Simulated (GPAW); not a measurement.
# Magnetic state of NdO2 from several starts

Aim: find out whether NdO2 carries moments, and which collinear order costs least.

Program: GPAW 26.7.0. Level of theory: PBE with U = 3.6 eV on Nd f; plane waves with GPAW's PAW setups, scalar-relativistic. Results are calculated unless marked as measured.

### Step 1. Set-up

Symmetry: Fm-3m, No. 225, cubic system. The conventional cell has a = 5.677 Å, b = 5.677 Å, c = 5.677 Å, α = 90.00°, β = 90.00°, γ = 90.00°. Nearest to Nd lie 8 O at 2.46 Å. Nearest to O lie 4 Nd at 2.46 Å. Farther neighbours and most contacts between anions are not listed.

The cell comes from a database of computed structures and need not be the stable phase.

### Step 2. Run 1 (ferro +)

The parallel start comes first: it fits the smallest cell, keeps the most symmetry and shows whether parallel moments form. A Hubbard U of customary size acts on the open shell; it was not fitted to this crystal.

Input file order1.py:

```python
import json
import numpy as np
from ase import Atoms
from ase.parallel import paropen, parprint
from gpaw import GPAW

atoms = Atoms(['Nd', 'O', 'O'],
    cell=[[0.0, 2.838424, 2.838424],
         [2.838424, 0.0, 2.838424],
         [2.838424, 2.838424, 0.0]],
    scaled_positions=[[0.0, 0.0, 0.0],
         [0.25, 0.25, 0.25],
         [0.75, 0.75, 0.75]],
    pbc=True,
    magmoms=[3.0, 0.0, 0.0])
atoms.calc = GPAW(mode={'name': 'pw', 'ecut': 700},
    xc='PBE',
    kpts={'size': (6, 6, 6), 'gamma': True},
    occupations={'name': 'fermi-dirac', 'width': 0.02},
    convergence={'density': 1e-05, 'energy': 1e-05},
    maxiter=200,
    setups={'Nd': ':f,3.6'},
    symmetry={'tolerance': 1e-4},
    txt='order1.txt')
e = atoms.get_potential_energy(force_consistent=True)
res = {'free_energy': e, 'energy_sigma0': atoms.get_potential_energy(), 'fermi_energy': atoms.calc.get_fermi_level()}
res['moments'] = atoms.get_magnetic_moments().tolist()
res['total'] = atoms.get_magnetic_moment()
parprint('site moments (muB):', np.round(res['moments'], 3))
parprint(f"total moment: {res['total']:.3f} muB")
parprint(f'free energy: {e:.6f} eV')
atoms.calc.write('order1.gpw')
with paropen('results.json', 'w') as f:
    json.dump(res, f)
```

Started as:

```sh
$ OMP_NUM_THREADS=1 python3 order1.py > order1.log
```

Numbers of over 12 decimals in the logs are rounded to 6 here.

Output:

```text
site moments (muB): [ 2.79  -0.281 -0.281]
total moment: 2.000 muB
free energy: -23.069482 eV

--- order1.txt ---
Input parameters:
  mode=PW(ecut=700),
  convergence={'density': 1e-05, 'energy': 1e-05},
  kpts=MonkhorstPack(size=(6, 6, 6), gamma=True),
  maxiter=200,
  occupations=Occupations(name='fermi-dirac', width=0.02),
  setups={'Nd': ':f,3.6'},
  symmetry=Symmetry(tolerance=0.0001),
  xc=XC(name='PBE')

Diagonalizing LCAO Hamiltonian
Converting LCAO to pw mode

                    O

           O

       Nd

Atoms  # Å, Bohr magnetons
|   | symbol |        x |        y |        z |    initial magnetic moments |
|---|--------|----------|----------|----------|-----------------------------|
| 0 |     Nd | 0.000000 | 0.000000 | 0.000000 | ( 0.0000,  0.0000,  3.0000) |
| 1 |      O | 1.419212 | 1.419212 | 1.419212 | ( 0.0000,  0.0000,  0.0000) |
| 2 |      O | 4.257636 | 4.257636 | 4.257636 | ( 0.0000,  0.0000,  0.0000) |

Unit cell  # Å
| periodic |        x |        y |        z |  lengths |    angles |
|----------|----------|----------|----------|----------|-----------|
|      yes | 0.000000 | 2.838424 | 2.838424 | 4.014138 | 60.000000 |
|      yes | 2.838424 | 0.000000 | 2.838424 | 4.014138 | 60.000000 |
|      yes | 2.838424 | 2.838424 | 0.000000 | 4.014138 | 60.000000 |

Number of symmetries: 48

BZ-sampling:
  Number of BZ points: 216
  Number of IBZ points: 16

  Monkhorst-Pack size: [6, 6, 6]
  Monkhorst-Pack shift: [0.083333, 0.083333, 0.083333]

K-points  # in reciprocal-cell coordinates
|     |                                coordinates |     weight |
|-----|--------------------------------------------|------------|
|   0 | (  0.00000000,   0.00000000,   0.00000000) | 0.00462963 |
|   1 | (  0.16666667,   0.16666667,   0.00000000) | 0.02777778 |
|   2 | (  0.16666667,   0.16666667,   0.16666667) | 0.03703704 |
|   3 | (  0.33333333,   0.16666667,   0.16666667) | 0.05555556 |
|   4 | (  0.33333333,   0.33333333,  -0.33333333) | 0.05555556 |
|   5 | (  0.33333333,   0.33333333,   0.00000000) | 0.02777778 |
|   6 | (  0.33333333,   0.33333333,   0.16666667) | 0.11111111 |
|   7 | (  0.33333333,   0.33333333,   0.33333333) | 0.03703704 |
|   8 | (  0.50000000,   0.33333333,  -0.33333333) | 0.11111111 |
|   9 | (  0.50000000,   0.33333333,  -0.16666667) | 0.05555556 |
| ... |                                            |            |
|  15 | (  0.50000000,   0.50000000,   0.50000000) | 0.01851852 |

Plane wave coefficients: 1948
Cutoff: 700.0 eV

Spin-components: 2 (collinear spins)
Bands:           22
Projectors:      18
Spin-degeneracy: 1
Datatype:        complex128

Parallelization:
  kpt:    1
  domain: 1
  band:   1

Density:
  Valence electrons: 26.0
  Components: 2
  Grid points: [25 25 25]
  Charge: 0.0  # |e|

Potential:
  Grid points: [25 25 25]

species:
  Nd:
    name:    Neodymium
    Z:       60.0
    valence: 14
    core:    46
    charge:  0.0  # [|e|]
    Hubbard: {U: 3.600000,  # eV
              l: 3,
              scale: True}
    compensation charges:
      type: gauss
      rc: 0.35  # [Å]
      lmax: 2
    cutoffs:
      filter: 1.17  # [Å]
      core: 2.04  # [Å]
    projectors
    | kind |    occ | energy [eV] | rcut [Å] |
    |------|--------|-------------|----------|
    |   5s |  2.000 |     -40.464 |    1.164 |
    |   6s |  2.000 |      -3.502 |    1.164 |
    |   5p |  6.000 |     -22.090 |    1.164 |
    |   6p |  0.000 |      -1.232 |    1.164 |
    |   5d |  0.000 |      -1.918 |    1.164 |
    |   4f |  4.000 |      -1.747 |    1.164 |
    |    d |        |      25.294 |    1.164 |
    |    f |        |      25.464 |    1.164 |

    Using partial waves for Nd as LCAO basis

  O:
    name:    Oxygen
    Z:       8.0
    valence: 6
    core:    2
    charge:  0.0  # [|e|]
    compensation charges:
      type: gauss
      rc: 0.21  # [Å]
      lmax: 2
    cutoffs:
      filter: 1.17  # [Å]
      core: 0.83  # [Å]
    projectors
    | kind |    occ | energy [eV] | rcut [Å] |
    |------|--------|-------------|----------|
    |   2s |  2.000 |     -23.961 |    0.688 |
    |   2p |  4.000 |      -9.029 |    0.598 |
    |    s |        |       3.251 |    0.688 |
    |    p |        |      18.182 |    0.598 |
    |    d |        |       0.000 |    0.619 |

    Using partial waves for O as LCAO basis

Reference energy: -265962.599129  # eV

eigensolver:
  PPCG
  Converge bands: occupied
  niter=2

density mixing:
  MSR1-Mixer
  Pratt-step length: 0.05
  Maximum mixing coefficient: 0.75
  Old densities: 10
  SVD Regularization: 0.005
  Good broyden scale: 1.0
  Trust region scale: 1.0
  Backstep threshold: 4.0
  History deletion threshold: 6.0
  Fourier metric: weight=20.0, sigma=0.015

occupation numbers:
  Fermi-Dirac:
    width: 0.0200  # eV

poisson solver:
  ecut: 5600.0  # eV

xc functional:
  name: PBE with 2 nearest neighbor stencil

convergence criteria:
- Maximum integral of absolute [dens]ity change: 1e-05 electrons / valence electron
- Maximum [total energy] change in last 3 cyles: 1e-05 eV / valence electron
- Maximum integral of absolute [eigenst]ate change: 4e-08 eV^2 / valence electron
maximum number of iterations: 200

SCF iterations
|iter     |      energy | eigst |  dens |  magmom |
|---------|-------------|-------|-------|---------|
|iter:   1|       0s |  -36.649942 | +0.26 |       |  +3.0034|
|iter:   2|       1s |  -28.185186 | -0.68 | -0.44 |  +2.8588|
|iter:   3|       2s |  -22.911133 | -0.53 | -0.70 |  +2.8188|
|iter:   4|       4s |  -24.411763 | -0.48 | -0.87 |  +2.7192|
|iter:   5|       5s |  -22.091038 | -0.65 | -0.41 |  +2.8174|
|iter:   6|       6s |  -21.694890 | -1.00 | -0.94 |  +2.7470|
|iter:   7|       8s |  -21.831785 | -1.39 | -0.80 |  +2.6864|
|iter:   8|       9s |  -21.876990 | -2.32 | -1.17 |  +2.6361|
|iter:   9|      10s |  -22.180953 | -3.52 | -1.40 |  +2.5424|
|iter:  10|      11s |  -22.854227 | -2.34 | -1.44 |  +2.2621|
|iter:  11|      13s |  -23.061043 | -2.68 | -1.63 |  +1.9383|
|iter:  12|      14s |  -23.074155 | -3.35 | -2.00 |  +1.9970|
|iter:  13|      15s |  -23.069902 | -3.51 | -1.84 |  +1.9562|
|iter:  14|      16s |  -23.068194 | -4.03 | -2.14 |  +1.9669|
|iter:  15|      18s |  -23.067731 | -4.80 | -2.43 |  +1.9823|
|iter:  16|      19s |  -23.067406 | -4.90 | -2.65 |  +1.9920|
|iter:  17|      20s |  -23.067373 | -5.38 | -3.05 |  +2.0008|
|iter:  18|      21s |  -23.067385c| -6.62 | -3.66 |  +2.0006|
|iter:  19|      23s |  -23.067385c| -7.64c| -4.29 |  +2.0001|
|iter:  20|      24s |  -23.067385c| -8.35c| -4.58 |  +2.0001|
|iter:  21|      25s |  -23.067385c| -8.65c| -5.30c|  +2.0000|

Converged in 21 steps
Energy contributions relative to reference atoms: (reference = -265962.599129)

Energy contributions:
  Kinetic:         -56.447178
  Coulomb:          40.833409
  Zero:              3.215975
  External:          0.000000
  Xc:              -10.667494
  Entropy:          -0.004194
  Spinorbit:         0.000000
  ----------------------------
  Free energy:     -23.069482
  Extrapolated:    -23.067385

dipole moment: (-35.388762, -35.388762, -35.388762)  # |e|*Ang

Total magnetic moment: (0.000000, 0.000000, 2.000009)

Local magnetic moments
|        x |        y |         z |
|----------|----------|-----------|
| 0.000000 | 0.000000 |  2.789675 |  # Nd   0
| 0.000000 | 0.000000 | -0.280777 |  # O    1
| 0.000000 | 0.000000 | -0.280777 |  # O    2

Fermi level: 6.411
Eigenvalues  # (at kpt = [0.000, 0.000, 0.000])
| band index |      eig [eV] | occ [0-1] |      eig [eV] | occ [0-1] |
|------------|---------------|-----------|---------------|-----------|
|          0 |       -29.387 |     1.000 |       -28.073 |     1.000 |
|        ... |               |           |               |           |
|          4 |        -9.622 |     1.000 |        -9.068 |     1.000 |
|          5 |        -8.524 |     1.000 |        -9.068 |     1.000 |
|          6 |         3.409 |     1.000 |         2.974 |     1.000 |
|          7 |         3.409 |     1.000 |         2.974 |     1.000 |
|          8 |         3.409 |     1.000 |         2.974 |     1.000 |
|          9 |         4.853 |     1.000 |         5.781 |     1.000 |
|         10 |         4.853 |     1.000 |         5.781 |     1.000 |
|         11 |         4.853 |     1.000 |         5.781 |     1.000 |
|         12 |         7.138 |     0.000 |        10.536 |     0.000 |
|         13 |         7.138 |     0.000 |        10.707 |     0.000 |
|         14 |         7.138 |     0.000 |        10.707 |     0.000 |
|         15 |         8.806 |     0.000 |        10.707 |     0.000 |
|         16 |         8.806 |     0.000 |        11.659 |     0.000 |
|         17 |         8.806 |     0.000 |        11.659 |     0.000 |
|         18 |         9.176 |     0.000 |        11.659 |     0.000 |
|         19 |        12.106 |     0.000 |        12.407 |     0.000 |
|        ... |               |           |               |           |
|         21 |        12.364 |     0.000 |        12.708 |     0.000 |

No gap
No difference between direct/indirect transitions
```

Elapsed: 30 s, on 1 MPI rank of Intel Xeon 6975P-C (Granite Rapids), shared host; peak memory 0.22 GiB.

Spin moment in the augmentation sphere by atom:

```
atom  spin moment in the augmentation sphere (μB)
 Nd1                                         2.79
  O2                                        -0.28
  O3                                        -0.28
```

Numbers from this step:

```yaml
magnetization: 2.000 μB
final_state: ferromagnetic
```

After 21 cycles the largest moment stands at 2.79 μB.

### Step 3. Start 2: antiferro q=(0,1/2,1/2) +-

Another pattern of signs weighs the neighbour shells otherwise.

The cell is doubled to 6 atoms to hold this order. Its mesh is chosen so that both cells sample the same points.

Input file order2.py:

```python
import json
import numpy as np
from ase import Atoms
from ase.parallel import paropen, parprint
from gpaw import GPAW

atoms = Atoms(['Nd', 'Nd', 'O', 'O', 'O', 'O'],
    cell=[[0.0, 2.838424, 2.838424],
         [5.676848, 0.0, 5.676848],
         [5.676848, 2.838424, 2.838424]],
    scaled_positions=[[0.0, 0.0, 0.0],
         [0.0, 0.5, 0.0],
         [0.25, 0.0, 0.25],
         [0.25, 0.5, 0.25],
         [0.75, 0.0, 0.75],
         [0.75, 0.5, 0.75]],
    pbc=True,
    magmoms=[3.0, -3.0, 0.0, 0.0, 0.0, 0.0])
atoms.calc = GPAW(mode={'name': 'pw', 'ecut': 700},
    xc='PBE',
    kpts={'size': (6, 3, 6), 'gamma': True},
    occupations={'name': 'fermi-dirac', 'width': 0.02},
    convergence={'density': 1e-05, 'energy': 1e-05},
    maxiter=200,
    setups={'Nd': ':f,3.6'},
    symmetry={'tolerance': 1e-4},
    txt='order2.txt')
e = atoms.get_potential_energy(force_consistent=True)
res = {'free_energy': e, 'energy_sigma0': atoms.get_potential_energy(), 'fermi_energy': atoms.calc.get_fermi_level()}
res['moments'] = atoms.get_magnetic_moments().tolist()
res['total'] = atoms.get_magnetic_moment()
parprint('site moments (muB):', np.round(res['moments'], 3))
parprint(f"total moment: {res['total']:.3f} muB")
parprint(f'free energy: {e:.6f} eV')
atoms.calc.write('order2.gpw')
with paropen('results.json', 'w') as f:
    json.dump(res, f)
```

Started as:

```sh
$ OMP_NUM_THREADS=1 python3 order2.py > order2.log
```

Output:

```text
UserWarning: The angles between your unit-cell vectors are 30.0, 54.7 and 60.0 degrees.  Results may be wrong!  Please Niggli-reduce your unit-cell so that the angles are closer to 90 degrees:

  from ase.build import niggli_reduce
  niggli_reduce(atoms)

UserWarning: Initial realspace grid (25,49,45) inconsistent with symmetries.
UserWarning: Using symmetrized grid: (49,49,49).

--- order2.txt ---
Input parameters:
  mode=PW(ecut=700),
  convergence={'density': 1e-05, 'energy': 1e-05},
  kpts=MonkhorstPack(size=(6, 3, 6), gamma=True),
  maxiter=200,
  occupations=Occupations(name='fermi-dirac', width=0.02),
  setups={'Nd': ':f,3.6'},
  symmetry=Symmetry(tolerance=0.0001),
  xc=XC(name='PBE')

Diagonalizing LCAO Hamiltonian
Converting LCAO to pw mode

                           O

                    O

                  O

              Nd
           O

       Nd

Atoms  # Å, Bohr magnetons
|   | symbol |        x |        y |        z |    initial magnetic moments |
|---|--------|----------|----------|----------|-----------------------------|
| 0 |     Nd | 0.000000 | 0.000000 | 0.000000 | ( 0.0000,  0.0000,  3.0000) |
| 1 |     Nd | 2.838424 | 0.000000 | 2.838424 | ( 0.0000,  0.0000, -3.0000) |
| 2 |      O | 1.419212 | 1.419212 | 1.419212 | ( 0.0000,  0.0000,  0.0000) |
| 3 |      O | 4.257636 | 1.419212 | 4.257636 | ( 0.0000,  0.0000,  0.0000) |
| 4 |      O | 4.257636 | 4.257636 | 4.257636 | ( 0.0000,  0.0000,  0.0000) |
| 5 |      O | 7.096060 | 4.257636 | 7.096060 | ( 0.0000,  0.0000,  0.0000) |

Number of symmetries: 4

BZ-sampling:
  Number of BZ points: 108
  Number of IBZ points: 34

  Monkhorst-Pack size: [6, 3, 6]
  Monkhorst-Pack shift: [0.083333, 0.0, 0.083333]

Plane wave coefficients: 3884
Cutoff: 700.0 eV

Spin-components: 2 (collinear spins)
Bands:           36
Projectors:      36
Spin-degeneracy: 1
Datatype:        complex128

Parallelization:
  kpt:    1
  domain: 1
  band:   1

Density:
  Valence electrons: 52.0
  Components: 2
  Grid points: [49 49 49]
  Charge: 0.0  # |e|

Potential:
  Grid points: [49 49 49]

[... setups left out ...]
Reference energy: -531925.198257  # eV

convergence criteria:
- Maximum integral of absolute [dens]ity change: 1e-05 electrons / valence electron
- Maximum [total energy] change in last 3 cyles: 1e-05 eV / valence electron
- Maximum integral of absolute [eigenst]ate change: 4e-08 eV^2 / valence electron
maximum number of iterations: 200

SCF iterations
|iter     |      energy | eigst |  dens |  magmom |
|---------|-------------|-------|-------|---------|
|iter:   1|       0s |  -73.311112 | +0.69 |       |  +0.0000|
|iter:   2|      26s |  -56.339796 | -0.21 | -0.46 |  +0.0000|
|iter:   3|      51s |  -45.414673 | +0.10 | -0.70 |  -0.0001|
|iter:   4|      76s |  -48.572586 | -0.00 | -0.90 |  +0.0048|
|iter:   5|     102s |  -44.397039 | +0.04 | -0.42 |  +0.0001|
|iter:   6|     127s |  -46.974872 | -0.68 | -0.96 |  +0.0552|
[...]
|iter:  15|     355s |  -45.509937 | -1.96 | -1.62 |  +0.0079|
|iter:  16|     380s |  -45.520316 | -2.41 | -1.52 |  -0.0276|
|iter:  17|     406s |  -45.563707 | -2.85 | -1.76 |  -0.0034|
|iter:  18|     431s |  -45.620953 | -2.56 | -1.67 |  +0.0063|
```

Run time: 8.4 min. Hardware: 1 MPI rank; peak memory 0.72 GiB.

The program warns that the cell vectors are strongly skewed. A reduced cell would be the safer input.

The run was cut off at its time limit.

The skewed cell forces a large grid; a reduced cell would run far faster.

(Continued in part 2 of 2.)

[Logs and program files are shortened in this print: banners, set-up blocks, solver, clock and traceback lines can be left out without a mark of their own.]

[Logs are printed without paths, hosts, clocks, repeated set-up lines and the standing remarks that a program may print on its own settings, such as how far it seeks lower states.]

[Hosts, paths, dates, database ids (printed as entryN), source tags and the programs' standing remarks are cut or masked in the printed files.]

[Where a cell is said to come from a database of computed structures, the database is the Materials Project.]
